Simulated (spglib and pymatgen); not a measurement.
## Li$_{6}$Br$_{3}$N structure problem

```yaml
crystal:
  lattice:
    - [4.19353, -4.04166, 0.00000]
    - [4.19353, 4.04166, 0.00000]
    - [-3.81825, 0.00000, 5.64716]
  atoms:
    - { symbol: Li, position: [0.14516, 0.14516, 0.85533] }
    - { symbol: Li, position: [0.85484, 0.85484, 0.14467] }
    - { symbol: Li, position: [0.67769, 0.03099, 0.77442] }
    - { symbol: Li, position: [0.32231, 0.96901, 0.22558] }
    - { symbol: Li, position: [0.96901, 0.32231, 0.22558] }
    - { symbol: Li, position: [0.03099, 0.67769, 0.77442] }
    - { symbol: Br, position: [0.76740, 0.23260, 0.50000] }
    - { symbol: Br, position: [0.23260, 0.76740, 0.50000] }
    - { symbol: Br, position: [0.50000, 0.50000, 0.00000] }
    - { symbol: N, position: [0.00000, 0.00000, 0.00000] }
```

Problem. Convert this structure to an XYZ file.

Solution. 
```xyz
10
Lattice="4.1935 -4.0417 0.0000 4.1935 4.0417 0.0000 -3.8183 0.0000 5.6472" Properties=species:S:1:pos:R:3 pbc="T T T"
Li    -2.0484     0.0000     4.8302
Li     6.6172     0.0000     0.8170
Li     0.0149    -2.6137     4.3733
Li     4.5539     2.6137     1.2739
Li     4.5539    -2.6137     1.2739
Li     0.0149     2.6137     4.3733
Br     2.2844    -2.1615     2.8236
Br     2.2844     2.1615     2.8236
Br     4.1935     0.0000     0.0000
N      0.0000     0.0000     0.0000
```

Structure: Materials Project mp-34326, relaxed with DFT. Analysis: spglib and pymatgen, 0.01 Å.
